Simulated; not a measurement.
# Gaps and decay in BeTe/ZnSe stacks

Wanted: band edges and complex bands along the stacking of BeTe/ZnSe. The crystals are BeTe zinc blende(111) and ZnSe zinc blende(111), on a common net of side 4.002 Å (+0.0 % and -1.4 % against typed lattice constants near PBE's). Layer spacings come from each crystal relaxed along the normal on that net, and the joins take bond lengths estimated from both crystals. The stacks are then relaxed. The first steps treat the bulk crystals alone.

Main program and level: unnamed code; PBE DFT, plane waves, PAW files, in the first sound run; inputs show where later runs differ.

## (1) Set-up

It takes space group F-43m (No. 216, cubic). Conventional cell: a = 5.660 Å, b = 5.660 Å, c = 5.660 Å, α = 90.00°, β = 90.00°, γ = 90.00°. Nearest to Be lie 4 Te at 2.45 Å. Te has 4 Be at 2.45 Å nearest. Farther neighbours and most contacts between anions are not listed.

## (2) Relaxing along the normal, strain -0.0001, crystal BeTe zinc blende(111)

The crystal is held to the common net and relaxed along the normal.

The input, input.yaml:

```yaml
crystal:
  lattice:
    - [4.002, 0.0, 0.0]
    - [-2.001, 3.4658336659, 0.0]
    - [0.0, 0.0, 9.803792305]
  atoms:
    - { symbol: Be, position: [0.0, 0.0, 0.0] }
    - { symbol: Te, position: [0.0, 0.0, 0.25] }
    - { symbol: Be, position: [0.3333333333, 0.6666666667, 0.3333333333] }
    - { symbol: Te, position: [0.3333333333, 0.6666666667, 0.5833333333] }
    - { symbol: Be, position: [0.6666666667, 0.3333333333, 0.6666666667] }
    - { symbol: Te, position: [0.6666666667, 0.3333333333, 0.9166666667] }
kpoints:
  mp_grid: { grid: [8, 8, 4] }
scf:
  occupations: { method: fixed }
  max_iter: 120
hamiltonian:
  xc: pbe
output: {}
relax:
  f_tol: 0.01
  max_steps: 40
  cell: { fix: [a, b, angles] }
```

Launch:

```bash
> dft run input.yaml --threads 4 --pin off --max-ram 10240MiB --backend cpu --events-out ev --progress --plain --runs-dir out
```

Numbers of over 12 decimals in the logs are rounded to 6 here.

What it wrote:

```text
Engine: dft, x86_64-unknown-linux-gnu
Pseudopotentials: kind: paw
Pseudopotential: Be, paw, valence charge 2, recommended cutoff 420 eV (normal), Be.paw
Pseudopotential: Te, paw, valence charge 16, recommended cutoff 420 eV (normal), Te.paw
Functional definition: PBE
  parameter kappa = 0.804
  parameter beta = 0.066725
  exchange = pbe_x(kappa = kappa, mu = beta*pi^2/3)
  correlation = pbe_c(beta = beta)
Crystal: 6 atoms, lattice volume = 135.981 Å³
Basis set: ecut = 420 eV, 2685 PW (Γ), exchange–correlation on 54×54×144 points (8 copies of the dense FFT grid, shifted against one another)
Bands: 33, of which v1, the nominal top of the filled ones, is band 27 counted from 1 (26 counted from 0)
Symmetry: 18 space group operations
Space group: R3m (ITA 160), of the structure as read, at distance tolerance 5.1e-5 Å
k-points: 35 of 256 (time reversal used)
Non-local potential: Be, projectors of the file, l = 0: 2, l = 1: 2, l = 2: 1
Non-local potential: Te, projectors of the file, l = 0: 2, l = 1: 2, l = 2: 2, l = 3: 2
PAW form: soft (Blöchl's): semilocal exchange-correlation on the pseudo side does not see the compensation charge
PAW one-centre angular grid: Be, 110 points (default); XC on 64 Gauss nodes
PAW one-centre angular grid: Te, 590 points (default); XC on 64 Gauss nodes
Initial density: superposition of atomic densities (neutral atoms: chi_scale 0, normalization atom), corrected by the library's trained network
Initial wavefunctions: pseudopotential atomic-orbital guess
Functional: x = pbe(κ = 0.804, μ = 0.219515), c = pbe(β = 0.066725)
SCF iter   1: F=—  HF=-21220.336199 eV  |F-HF|=—  |Δ(HF+E_count)|=         —  Δρ=4.35e-4  dr2=2.20e-4  ethr=1.77e-3  ⟨swp⟩=5.7  Hψ=4659  notcnv=0  defer=110
preconditioner: auto → Resta (q_TF=auto, 2.339 Å⁻¹)  ε∞=4.1  [insulator: Δε(μ)=2.025 eV  Ē_g=8.907 eV  n_scr=36 (ndim 8)  ℏωp=15.6 eV  f_vac=0.010  ε∞_Penn≈4.1]
SCF iter   2: F=—  HF=-21220.335205 eV  |F-HF|=—  |Δ(HF+E_count)|=   9.94e-4  Δρ=2.30e-4  dr2=3.50e-5  ethr=4.08e-7  ⟨swp⟩=3.0  Hψ=2704  notcnv=0  defer=138
SCF iter   3: F=—  HF=-21220.335164 eV  |F-HF|=—  |Δ(HF+E_count)|=   4.15e-5  Δρ=1.33e-4  dr2=1.23e-5  ethr=6.48e-8  ⟨swp⟩=2.9  Hψ=2096  notcnv=0  defer=97
automatic band count: iteration 3 solves 32 bands in place of 33: the levels show a gap, and the empty bands left out lie too high to hold charge; the band table lists the bands solved (type scf.n_extra_bands for more)
SCF iter   4: F=—  HF=-21220.335210 eV  |F-HF|=—  |Δ(HF+E_count)|=   4.65e-5  Δρ=2.60e-5  dr2=1.51e-6  ethr=2.28e-8  ⟨swp⟩=2.0  Hψ=2043  notcnv=0  defer=102
SCF iter   5: F=—  HF=-21220.335210 eV  |F-HF|=—  |Δ(HF+E_count)|=   1.78e-7  Δρ=1.13e-5  dr2=2.24e-7  ethr=2.80e-9  ⟨swp⟩=2.1  Hψ=1539  notcnv=0  defer=102
SCF iter   6: F=-21220.335210 eV  HF=-21220.335210 eV  |F-HF|=3.74e-9  |Δ(HF+E_count)|=   1.04e-7  Δρ=1.30e-6  dr2=3.45e-9  ethr=1.85e-10  ⟨swp⟩=5.1  Hψ=3849  notcnv=0
SCF 1 converged in 6 iterations: F = -21220.335210 eV  dr2 = 3.45e-9
  greatest PAW one-centre occupation: 0.998 electrons in one spin orbital (limit 2), on the Te atom at site 5 (counted from 0), in its partial waves of l = 2
relax step   1: F+E_penalty+E_count = -21220.33521048 eV  Δ(F+E_penalty+E_count) = +0.000e0 eV  max|allowed force component| = 6.547e-5 eV/Å  Δτ_max = 0.0000 Å  P = +0.119 GPa  Ω = 135.981 Å³  fix = [a, b, alpha, beta, gamma]  reactions: a +0.126, b +0.126 GPa  (6 SCF iters, dr2 threshold 1.00e-7 eV, accepted)
Crystal: 6 atoms, lattice volume = 136.187 Å³
Initial density: handed on by an earlier stage of this run
Initial wavefunctions: those handed on with the density
iter 1 solved again at ethr=5.99e-8 eV; its pass at ethr=3.10e-3 eV (dr2=3.23e-5 eV) is discarded
SCF iter   1: F=—  HF=-21220.335319 eV  |F-HF|=—  |Δ(HF+E_count)|=         —  Δρ=1.22e-4  dr2=3.52e-5  ethr=5.99e-8  ⟨swp⟩=3.0  Hψ=4810  notcnv=0  defer=66
automatic band count: iteration 1 solves 31 bands in place of 33: the levels show a gap, and the empty bands left out lie too high to hold charge; the band table lists the bands solved (type scf.n_extra_bands for more)
preconditioner: auto → Resta (q_TF=auto, 2.338 Å⁻¹)  ε∞=4.4  [insulator: Δε(μ)=2.023 eV  Ē_g=8.491 eV  n_scr=36 (ndim 8)  ℏωp=15.6 eV  f_vac=0.012  ε∞_Penn≈4.4]
SCF iter   2: F=—  HF=-21220.335196 eV  |F-HF|=—  |Δ(HF+E_count)|=   1.22e-4  Δρ=6.31e-5  dr2=9.74e-6  ethr=5.99e-8  ⟨swp⟩=2.0  Hψ=1335  notcnv=0  defer=42
SCF iter   3: F=—  HF=-21220.335190 eV  |F-HF|=—  |Δ(HF+E_count)|=   5.96e-6  Δρ=1.20e-5  dr2=3.40e-7  ethr=1.80e-8  ⟨swp⟩=2.0  Hψ=1427  notcnv=0  defer=36
SCF iter   4: F=—  HF=-21220.335191 eV  |F-HF|=—  |Δ(HF+E_count)|=   7.91e-8  Δρ=4.04e-6  dr2=3.49e-8  ethr=6.29e-10  ⟨swp⟩=3.0  Hψ=2042  notcnv=0  defer=37
SCF iter   5: F=-21220.335191 eV  HF=-21220.335191 eV  |F-HF|=4.44e-9  |Δ(HF+E_count)|=   2.44e-8  Δρ=1.17e-6  dr2=1.90e-9  ethr=5.16e-11  ⟨swp⟩=4.9  Hψ=3668  notcnv=0
SCF 2 converged in 5 iterations: F = -21220.335191 eV  dr2 = 1.90e-9
relax step   2: F+E_penalty+E_count = -21220.33519060 eV  Δ(F+E_penalty+E_count) = +1.988e-5 eV  max|allowed force component| = 4.639e-3 eV/Å  Δτ_max = 0.0009 Å  P = +0.033 GPa  Ω = 136.187 Å³  energy of the carried Pulay correction = -3.100e-5 eV  fix = [a, b, alpha, beta, gamma]  reactions: a +0.084, b +0.084 GPa  (5 SCF iters, dr2 threshold 2.79e-8 eV, accepted)
Crystal: 6 atoms, lattice volume = 136.096 Å³
iter 1 solved again at ethr=1.19e-8 eV; its pass at ethr=3.10e-3 eV (dr2=6.44e-6 eV) is discarded
SCF iter   1: F=—  HF=-21220.335352 eV  |F-HF|=—  |Δ(HF+E_count)|=         —  Δρ=5.53e-5  dr2=6.88e-6  ethr=1.19e-8  ⟨swp⟩=3.0  Hψ=4752  notcnv=0  defer=39
automatic band count: iteration 1 solves 31 bands in place of 33: the levels show a gap, and the empty bands left out lie too high to hold charge; the band table lists the bands solved (type scf.n_extra_bands for more)
preconditioner: auto → Resta (q_TF=auto, 2.339 Å⁻¹)  ε∞=4.4  [insulator: Δε(μ)=2.022 eV  Ē_g=8.493 eV  n_scr=36 (ndim 8)  ℏωp=15.6 eV  f_vac=0.011  ε∞_Penn≈4.4]
SCF iter   2: F=—  HF=-21220.335232 eV  |F-HF|=—  |Δ(HF+E_count)|=   1.20e-4  Δρ=2.73e-5  dr2=1.74e-6  ethr=1.19e-8  ⟨swp⟩=2.0  Hψ=1383  notcnv=0  defer=39
SCF iter   3: F=—  HF=-21220.335231 eV  |F-HF|=—  |Δ(HF+E_count)|=   4.05e-7  Δρ=5.84e-6  dr2=8.30e-8  ethr=3.22e-9  ⟨swp⟩=2.0  Hψ=1407  notcnv=0  defer=39
SCF iter   4: F=-21220.335231 eV  HF=-21220.335231 eV  |F-HF|=2.86e-9  |Δ(HF+E_count)|=   8.95e-9  Δρ=1.80e-6  dr2=6.76e-9  ethr=2.16e-11  ⟨swp⟩=5.1  Hψ=4462  notcnv=0
SCF 3 converged in 4 iterations: F = -21220.335231 eV  dr2 = 6.76e-9
relax step   3: F+E_penalty+E_count = -21220.33523150 eV  Δ(F+E_penalty+E_count) = -4.090e-5 eV  max|allowed force component| = 1.016e-3 eV/Å  Δτ_max = 0.0005 Å  P = +0.071 GPa  Ω = 136.096 Å³  energy of the carried Pulay correction = -1.731e-5 eV  fix = [a, b, alpha, beta, gamma]  reactions: a +0.105, b +0.105 GPa  (4 SCF iters, dr2 threshold 1.17e-8 eV, accepted)
Initial wavefunctions: pseudopotential atomic-orbital guess (no wavefunctions were taken with the density)
iter 1 solved again at ethr=2.20e-7 eV; its pass at ethr=3.10e-3 eV (dr2=1.19e-4 eV) is discarded
SCF iter   1: F=—  HF=-21220.335363 eV  |F-HF|=—  |Δ(HF+E_count)|=         —  Δρ=1.95e-6  dr2=7.23e-9  ethr=2.20e-7  ⟨swp⟩=3.4  Hψ=7440  notcnv=0  defer=135
eigensolver tolerance schedule: the retry pair's looser diagonalisation over-reported the residual by 16415.00 of it (diagonalisation noise at an unbounded share of the residual, at the tolerance the schedule requests for it); recorded, not acted on — ethr = c·dr2/N_el stays at c = 1.0e-1
preconditioner: auto → Resta (q_TF=auto, 2.339 Å⁻¹)  ε∞=4.1  [insulator: Δε(μ)=2.023 eV  Ē_g=8.903 eV  n_scr=36 (ndim 8)  ℏωp=15.6 eV  f_vac=0.011  ε∞_Penn≈4.1]
SCF iter   2: F=—  HF=-21220.335249 eV  |F-HF|=—  |Δ(HF+E_count)|=   1.14e-4  Δρ=1.35e-6  dr2=3.41e-9  ethr=1.34e-11  ⟨swp⟩=3.7  Hψ=2668  notcnv=0  defer=129
SCF iter   3: F=—  HF=-21220.335249 eV  |F-HF|=—  |Δ(HF+E_count)|=   2.46e-9  Δρ=5.71e-7  dr2=6.41e-10  ethr=6.32e-12  ⟨swp⟩=2.0  Hψ=1518  notcnv=0  defer=129
SCF iter   4: F=—  HF=-21220.335249 eV  |F-HF|=—  |Δ(HF+E_count)|=   1.15e-9  Δρ=2.62e-7  dr2=1.30e-10  ethr=1.19e-12  ⟨swp⟩=2.0  Hψ=1518  notcnv=0  defer=129
SCF iter   5: F=-21220.335249 eV  HF=-21220.335249 eV  |F-HF|=2.18e-11  |Δ(HF+E_count)|=  6.55e-11  Δρ=1.79e-7  dr2=4.55e-11  ethr=1.00e-12  ⟨swp⟩=4.7  Hψ=3594  notcnv=0
SCF 4 converged in 5 iterations: F = -21220.335249 eV  dr2 = 4.55e-11
relax step   4: F+E_penalty+E_count = -21220.33524925 eV  Δ(F+E_penalty+E_count) = -1.775e-5 eV  max|allowed force component| = 1.016e-3 eV/Å  Δτ_max = 0.0000 Å  P = +0.071 GPa  Ω = 136.096 Å³  fix = [a, b, alpha, beta, gamma]  reactions: a +0.105, b +0.105 GPa  stress off target by 4.42e-3 GPa on what of the cell is left free  SCF on the basis re-selected at this cell (its energy is not comparable with the rows above)  (5 SCF iters)
basis re-selected at this cell: Δ(F+E_penalty+E_count) = -1.775e-5 eV, ΔP = -0.000 GPa vs the last step (what re-selecting the basis moved, of the pressure what is left beyond the Pulay correction that the steps carried, after the strain that the cell walked since its last selection, with what the two solves' SCF thresholds leave and, on support functions, any second-order correction that the steps lacked; it is no m [...]
SCF converged after 5 iterations
Free energy (F): -21220.335249 eV
Harris-Foulkes:  -21220.335249 eV  (|F-HF|=2.18e-11)
Internal energy: -21220.335249 eV  (E = F + TS)
E sigma→0 (E₀):  -21220.335249 eV
Fermi energy:    7.203300 eV
--- Per-component energies (eV) ---
  E_band       = -812.979197
  E_kinetic    = 598.302184
  E_local      = -4147.645292  (includes V_loc(G=0)·N_el)
  E_nonlocal   = -915.464759
  E_hartree    = 2586.090508
  E_xc         = -429.609131
  E_vxc        = -371.764071  (∫ρ·V_xc dr)
  E_paw        = -14168.263644  (= ΣΔE_a)
  E_vpaw       = -1148.588011  (= ΣTr[D̂ρ^β])
  E_aug_tail   = -0.000556  (compensation charges beyond the density's cutoff)
  E_ewald      = -4743.744559
  E_smearing   = -0.000000  (= −TS)
  E_closure    = 0.000000  (closes the sum)
  Σ components = -21220.335249   (vs F -21220.335249, Δ=0.00e0)
--- Forces (eV/Å), atoms counted from 1 ---
  atom   1  Be     0.00000000     0.00000000    -0.00101555
  atom   2  Te     0.00000000     0.00000000     0.00101661
  atom   3  Be     0.00000000     0.00000000    -0.00101555
  atom   4  Te     0.00000000     0.00000000     0.00101661
  atom   5  Be    -0.00000000     0.00000000    -0.00101555
  atom   6  Te     0.00000000     0.00000000     0.00101661
  max |Σ_I F_I| component: 3.20e-6 eV/Å
--- Stress (GPa, compression-positive) ---
        0.104660      -0.000000       0.000000
        0.000000       0.104660      -0.000000
        0.000000      -0.000000       0.004423
  P = ⅓ Tr σ = 0.0712 GPa (0.712 kbar)
--- Relaxed structure (3 steps of the walk, 3 accepted, 1 SCFs on fresh bases) ---
  F+E_penalty+E_count = -21220.33524925 eV   max|allowed force component| = 1.016e-3 eV/Å   (the final SCF, on the basis selected at the relaxed cell)
  cell:  # Å, volume = 136.0964 Å³
    - [4.002000, 0, 0]
    - [-2.001000, 3.465834, 0]
    - [0, 0, 9.812094]
  atoms:
    - { symbol: Be, position: [0, 0, 4.09290394861587e-5] }
    - { symbol: Te, position: [0, 0, 0.249959] }
    - { symbol: Be, position: [0.333333, 0.666667, 0.333374] }
    - { symbol: Te, position: [0.333333, 0.666667, 0.583292] }
    - { symbol: Be, position: [0.666667, 0.333333, 0.666708] }
    - { symbol: Te, position: [0.666667, 0.333333, 0.916626] }
```

Elapsed: 10 s, on 4 threads of AMD EPYC 7R43, shared host; peak memory 0.53 GiB.

Little changed from the start: no atom moved by 0.005 Å and no cell edge by 0.1 %.

Numbers from this step:

```yaml
free_energy: -21220.3352 eV
fermi_energy: 7.203 eV
pressure: 0.07125 GPa
```

## (3) The bulk crystal and its band edges, strain -0.0001, crystal BeTe zinc blende(111)

The band edges of this cell are searched, off the mesh as well.

The input, input.yaml:

```yaml
crystal:
  lattice:
    - [4.002, 0.0, 0.0]
    - [-2.001, 3.4658336659, 0.0]
    - [0.0, 0.0, 9.8120942263]
  atoms:
    - { symbol: Be, position: [0.0, 0.0, 4.0929e-05] }
    - { symbol: Te, position: [0.0, 0.0, 0.249959071] }
    - { symbol: Be, position: [0.3333333333, 0.6666666667, 0.3333742624] }
    - { symbol: Te, position: [0.3333333333, 0.6666666667, 0.5832924043] }
    - { symbol: Be, position: [0.6666666667, 0.3333333333, 0.6667075957] }
    - { symbol: Te, position: [0.6666666667, 0.3333333333, 0.9166257376] }
kpoints:
  mp_grid: { grid: [8, 8, 4] }
  band_path: { path: [VBM, CBM], npoints: 24 }
scf:
  occupations: { method: fixed }
  max_iter: 120
hamiltonian:
  xc: pbe
output:
  eigenvalues: true
checkpoint:
  write: BeTe.run
  compress: false
  write_wavefunctions: false
```

What it wrote:

```text
[...]
Crystal: 6 atoms, lattice volume = 136.096 Å³
Basis set: ecut = 420 eV, 2685 PW (Γ)
Bands: 33, of which v1, the nominal top of the filled ones, is band 27 counted from 1 (26 counted from 0)
Symmetry: 18 space group operations
[...]
k-points: 35 of 256 (time reversal used)
[...]
SCF iter   1: F=—  HF=-21220.336224 eV  |F-HF|=—  |Δ(HF+E_count)|=         —  Δρ=4.40e-4  dr2=2.36e-4  ethr=1.77e-3  ⟨swp⟩=5.8  Hψ=4674  notcnv=0  defer=109
[...]
SCF iter   6: F=-21220.335324 eV  HF=-21220.335324 eV  |F-HF|=4.13e-9  |Δ(HF+E_count)|=   9.94e-8  Δρ=1.42e-6  dr2=4.20e-9  ethr=1.85e-10  ⟨swp⟩=10.9  Hψ=5177  notcnv=0
SCF 1 converged in 6 iterations: F = -21220.335324 eV  dr2 = 4.20e-9
[...]
NSCF: frozen V_eff on 34 k-points
[...]
SCF converged after 6 iterations
Free energy (F): -21220.335324 eV
[...]
Internal energy: -21220.335324 eV  (E = F + TS)
E sigma→0 (E₀):  -21220.335324 eV
Fermi energy:    7.203331 eV
[...]
--- Band table (eV; the first three rows and the last of 35) ---
  k-point 0: bands = [... 23 lower, 6.3100, 7.1958, 7.2033, 7.2033, 10.3665, 10.3665, 10.8349, 10.8445, ... 2 higher]
  k-point 1: bands = [... 23 lower, 6.5499, 6.5499, 7.0942, 7.0942, 10.2825, 10.4978, 10.7912, 11.0067, ... 2 higher]
  k-point 2: bands = [... 23 lower, 6.8371, 6.8371, 6.8371, 6.8371, 10.2538, 10.6544, 10.6544, 11.3752, ... 2 higher]
  k-point 34: bands = [... 23 lower, 4.3655, 4.6305, 4.6305, 5.3444, 11.3977, 11.4638, 11.4638, 11.6043, ... 2 higher]
```

Run time: 14 s. Hardware: 4 threads; peak memory 0.5 GiB.

In the SCF lines HF is the Harris–Foulkes energy and dr2 the Hartree energy of the density residual, in eV; the loop may stop once dr2 is under the threshold and the program's other checks hold. Hψ counts applications of the Hamiltonian.

Numbers from this step:

```yaml
free_energy: -21220.3353 eV
gap_on_the_k_mesh: 2.023 eV
gap_on_path: 2.023 eV, by band count; negative where bands overlap
edge_places_on_path: 0, 0.9064 1/A along the path
```

Electronic bands along the path, in eV, zero at the Fermi level (highest filled level under fixed occupations); v1 is the highest filled band, c1 the lowest empty one:

```
  point     v4     v3     v2     v1    c1    c2    c3    c4
    VBM  -0.89  -0.01   0.00   0.00  3.16  3.16  3.63  3.64
halfway  -1.99  -1.17  -0.93  -0.71  2.88  3.57  3.77  4.16
    CBM  -2.24  -2.24  -1.58  -1.58  2.02  2.70  3.43  3.43
```

The searched edges give 2.02 eV, as on the mesh.

(Part 1 of 5 ends here.)

[Logs are printed without paths, hosts, clocks, repeated set-up lines and the standing remarks that a program may print on its own settings, such as how far it seeks lower states.]

[Hosts, paths, dates, database ids (printed as entryN), source tags and the programs' standing remarks are cut or masked in the printed files.]
